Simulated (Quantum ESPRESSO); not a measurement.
**Electric field gradients in Cs$_{2}$Li$_{2}$Cl$_{3}$F (changed cell)**

```xyz
8
Lattice="4.8687 0.0000 0.0000 0.0000 4.8687 0.0000 0.0000 0.0000 9.1376" Properties=species:S:1:pos:R:3 pbc="T T T"
Cs     0.0000     2.4344     2.9454
Cs     2.4344     0.0000     6.3949
Li     2.4344     0.0000     0.7123
Li     0.0000     2.4344     8.1054
F      0.0000     2.4344     6.3056
Cl     2.4344     0.0000     3.0609
Cl     0.0000     0.0000    -0.0559
Cl     2.4344     2.4344    -0.0559
```
The cell was made here from a computed Materials Project entry: one of 4 Cl replaced by F, cell and atoms relaxed (PBE without dispersion, pw.x of a modified build of Quantum ESPRESSO, symmetry kept). The parent is CsLiCl2 in P4/nmm; whether this form has been observed was not checked. The swapped cell is a model, not a known phase. Stability against distortions was not tested.

Computed: field gradients by the PAW reconstruction of the field gradient on a scalar-relativistic PBE ground state (Quantum ESPRESSO, JTH datasets), 25 Ha, k-mesh 5×5×3 through Γ.

| site | site symmetry | Vzz (10²¹ V/m²) | η_Q | ∣C_Q∣ (MHz) |
|---|---|---|---|---|
| Cs1 (atom 1) | 4mm | 3.70 | 0.00 | 0.31 (¹³³Cs) |
| Cs2 (atom 2) | 4mm | -1.46 | 0.00 | 0.12 (¹³³Cs) |
| Li1 (atom 3) | 4mm | under 0.2 | – | under 0.19 (⁷Li) |
| Li2 (atom 4) | 4mm | -0.26 | 0.00 | 0.25 (⁷Li) |
| F (atom 5) | 4mm | 0.43 | 0.00 | – |
| Cl1 (atom 6) | 4mm | 1.72 | 0.00 | 3.39 (³⁵Cl) |
| Cl2 (atoms 7, 8) | 2mm | 1.06 | 0.40 | 2.09 (³⁵Cl) |

Quadrupole moments taken as inputs (sizes, barn, from the tables of PySCF and pymatgen): ¹³³Cs 0.00343, ⁷Li 0.0401, ³⁵Cl 0.0817.

Convention: |Vzz| is the largest principal value, η_Q = (Vxx − Vyy)/Vzz, |C_Q| = |eQVzz/h|. Cores are frozen. Against all-electron runs on small test molecules, this scheme's |Vzz| missed by +6 % on Li, −6 to +4 % (−29 % in KF) on F, −3 to −9 % on Cl. Cs had no test against all-electron runs. Spin–orbit coupling is left out, a limit on Cs.
